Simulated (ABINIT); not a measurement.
## ABINIT run on NaI (Fm-3m, 2 atoms in the cell): self-consistent single point

Method of the run: PBE, norm-conserving pseudopotentials (PseudoDojo nc-sr-05 PBE standard) (plane waves; ABINIT 10.0.3).

This input was run:

```
# NaI, PseudoDojo nc-sr-05 PBE standard
pp_dirpath "./"
pseudos "Na.upf, I.upf"
acell 3*1.0
rprim
         0.0000000000    6.1132640132    6.1132640132
         6.1132640132   -0.0000000000    6.1132640132
         6.1132640132    6.1132640132   -0.0000000000
natom 2
ntypat 2
znucl 11 53
typat 1 2
xcart
         0.0000000000    0.0000000000    0.0000000000
         3.2350000000    3.2350000000    3.2350000000
      Angstrom
ecut 44 Ha
occopt 3
tsmear 0.00183747
nband 13
kptopt 1
ngkpt 9 9 9
nshiftk 1
shiftk 0 0 0
nstep 50
tolvrs 1.0e-12
prtwf 0
prtden 0
prtvol 1
enunit 1
```

Output, abridged:

```
 Symmetries : space group Fm -3 m (#225); Bravais cF (face-center cubic)

 -outvars: echo values of preprocessed input variables --------
            acell      1.0000000000E+00  1.0000000000E+00  1.0000000000E+00 Bohr
             ecut      4.40000000E+01 Hartree
           enunit           1
              ixc     -101130
         kptrlatt        9    0    0      0    9    0      0    0    9
          kptrlen      7.78091479E+01
            natom           2
            nband          13
            ngfft          54      54      54
             nkpt          35
            nstep          50
             nsym          48
           ntypat           2
           occopt           3
            rprim      0.0000000000E+00  6.1132640132E+00  6.1132640132E+00
                       6.1132640132E+00 -0.0000000000E+00  6.1132640132E+00
                       6.1132640132E+00  6.1132640132E+00 -0.0000000000E+00
          spgroup         225
           tolvrs      1.00000000E-12
           tsmear      1.83747000E-03 Hartree
            typat      1  2
             xred      0.0000000000E+00  0.0000000000E+00  0.0000000000E+00
                       5.0000000000E-01  5.0000000000E-01  5.0000000000E-01
            znucl       11.00000   53.00000

== DATASET  1 ==================================================================

 Real(R)+Recip(G) space primitive vectors, cartesian coordinates (Bohr,Bohr^-1):
 R(1)=  0.0000000  6.1132640  6.1132640  G(1)= -0.0817894  0.0817894  0.0817894
 R(2)=  6.1132640  0.0000000  6.1132640  G(2)=  0.0817894 -0.0817894  0.0817894
 R(3)=  6.1132640  6.1132640  0.0000000  G(3)=  0.0817894  0.0817894 -0.0817894
 Unit cell volume ucvol=  4.5692977E+02 bohr^3
 Angles (23,13,12)=  6.00000000E+01  6.00000000E+01  6.00000000E+01 degrees

 getcut: wavevector=  0.0000  0.0000  0.0000  ngfft=  54  54  54
         ecut(hartree)=     44.000   => boxcut(ratio)=   2.09249

12 -101130 1 -1 1992                          pspcod,pspxc,lmax,lloc,mmax
     nproj     2     2     0     0

12 -101130 3 -1 1188                          pspcod,pspxc,lmax,lloc,mmax
     nproj     2     2     2     2

   4.51689426E+02                                ecore*ucvol(ha*bohr**3)

_setup2: Arith. and geom. avg. npw (full set) are    6370.267    6370.257

--- !BeginCycle
solver: {iscf: 7, nstep: 50, nline: 4, wfoptalg: 0, }
tolerances: {tolvrs: 1.00E-12, }
...

     iter   Etot(hartree)      deltaE(h)  residm     vres2
 ETOT  1  -58.673242971487    -5.867E+01 2.977E-01 6.686E+01
 ETOT  2  -58.745682366819    -7.244E-02 8.244E-03 6.341E+00
 ETOT  3  -58.746157112089    -4.747E-04 1.141E-03 4.907E-01
 ETOT  4  -58.746196953750    -3.984E-05 2.060E-04 1.754E-01
 ETOT  5  -58.746204955021    -8.001E-06 1.253E-05 6.308E-03
 ETOT  6  -58.746205181935    -2.269E-07 1.857E-05 7.901E-05
 ETOT  7  -58.746205184353    -2.418E-09 3.819E-06 1.126E-06
 ETOT  8  -58.746205184426    -7.291E-11 1.087E-05 2.473E-08
 ETOT  9  -58.746205184424     2.430E-12 2.652E-06 2.263E-10
 ETOT 10  -58.746205184428    -3.780E-12 8.017E-06 1.199E-11
 ETOT 11  -58.746205184425     2.650E-12 1.877E-06 8.963E-14

 At SCF step   11       vres2   =  8.96E-14 < tolvrs=  1.00E-12 =>converged.

 Cartesian components of stress tensor (hartree/bohr^3)
  sigma(1 1)= -1.46477609E-05  sigma(3 2)=  0.00000000E+00
  sigma(2 2)= -1.46477609E-05  sigma(3 1)=  0.00000000E+00
  sigma(3 3)= -1.46477609E-05  sigma(2 1)=  0.00000000E+00

 ----iterations are completed or convergence reached----

 reduced coordinates (array xred) for    2 atoms
       0.000000000000      0.000000000000      0.000000000000
       0.500000000000      0.500000000000      0.500000000000
 cartesian forces (eV/Angstrom) at end:
    1     -0.00000000000000    -0.00000000000000    -0.00000000000000
    2     -0.00000000000000    -0.00000000000000    -0.00000000000000
 frms,max,avg= 0.0000000E+00 0.0000000E+00   0.000E+00  0.000E+00  0.000E+00 e/A
 length scales=  1.000000000000  1.000000000000  1.000000000000 bohr
              =  0.529177208590  0.529177208590  0.529177208590 angstroms
 Fermi (or HOMO) energy (eV) =   1.98402   Average Vxc (eV)=  -7.71290
 Eigenvalues (   eV  ) for nkpt=  35  k points:
 kpt#   1, nband= 13, wtk=  0.00137, kpt=  0.0000  0.0000  0.0000 (reduced coord)
 -50.40128  -22.32402  -22.32402  -22.32402  -10.88934    0.13285    0.13285    0.13285
   3.77244    8.09908    8.09908    8.09908    9.96263
 prteigrs : prtvol=0 or 1, do not print more k-points.

--- !EnergyTerms
comment             : Components of total free energy in Hartree
kinetic             :  3.10200246155477E+01
hartree             :  2.14344832108253E+01
xc                  : -1.08896505576905E+01
Ewald energy        : -2.99896426664266E+01
psp_core            :  9.88531408253714E-01
local_psp           : -5.84208076353526E+01
non_local_psp       : -1.28891435595820E+01
internal            : -5.87462051844250E+01
'-kT*entropy'       :  1.25439546998137E-15
total_energy        : -5.87462051844250E+01
total_energy_eV     : -1.59856553959171E+03
band_energy         : -9.58552947385470E+00
...

-Cartesian components of stress tensor (GPa)         [Pressure=  4.3095E-01 GPa]
- sigma(1 1)= -4.30951932E-01  sigma(3 2)=  0.00000000E+00
- sigma(2 2)= -4.30951932E-01  sigma(3 1)=  0.00000000E+00
- sigma(3 3)= -4.30951932E-01  sigma(2 1)=  0.00000000E+00

 Calculation completed.
```

The run converged in 11 iterations.

The starting cell has typed, rounded lattice constants, without a prior relaxation at this level.

Cost on one core of a shared machine: roughly 2 min.
